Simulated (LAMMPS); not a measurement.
Size series of Al (fcc), shape sphere: energies at 0 K of the shapes as cut and relaxed, without annealing.

Computed with classical MD, pair style eam/fs, file AlFe_mm.eam.fs; code LAMMPS.

| atoms | energy above bulk |
|---|---|
| 249 | 0.117 eV/atom |
| 887 | 0.077 eV/atom |
| 2093 | 0.046 eV/atom |

Caution: the potential EAM-type AlFe_mm.eam.fs is made for dilute Fe in Al.
